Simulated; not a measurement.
The structure below was handed to an optimiser as a first guess. [Al(Me)2F]+, ligands placed rigidly round Al1: trigonal pyramidal.

```xyz
10

Al    -0.3186    -0.5514     1.0627
C      1.3661    -0.5514     0.0100
H      1.8790    -1.5151     0.0436
H      2.0833     0.1899     0.3723
H      1.1708    -0.3170    -1.0414
C     -1.1608     0.9073     0.0103
H     -2.0527     0.5668    -0.5239
H     -0.4765     1.2928    -0.7521
H     -1.4684     1.7481     0.6350
F     -1.0221    -1.7699     0.1836
```
Charge +1, spin multiplicity 2.

Question: Where does a relaxation with PBE0/def2-TZVP, unrestricted as run take it?

Answer: After 35 energy evaluations the energy has fallen by 41.9 kcal/mol and the intended bonds are there, in a shape that is trigonal planar. The end point (Cs): minimum.

Final geometry:
Bonds (Å): Al1–C2 1.979, Al1–C6 2.086, Al1–F10 1.614, C2–H3 1.097, C2–H4 1.090, C2–H5 1.090, C6–H7 1.094, C6–H8 1.085, C6–H9 1.094; angles (°): C2–Al1–C6 108.8, C2–Al1–F10 134.3, C6–Al1–F10 116.9, Al1–C2–H3 100.4, Al1–C2–H4 108.7, Al1–C2–H5 108.8, H3–C2–H4 112.9, H3–C2–H5 112.9, H4–C2–H5 112.3, Al1–C6–H7 96.5, Al1–C6–H8 110.9, Al1–C6–H9 96.6, H7–C6–H8 116.3, H7–C6–H9 115.9, H8–C6–H9 116.3.

At the end point <S²> = 0.76. Bonds are judged by distance (1.2 times the sum of covalent radii, 1.32 for bridging hydrogen, 1.5 where pieces are held stiffly; atoms across a flat four-ring of two O, N, S or halogen bridges, and doubly bridged s-block atoms, are not joined).
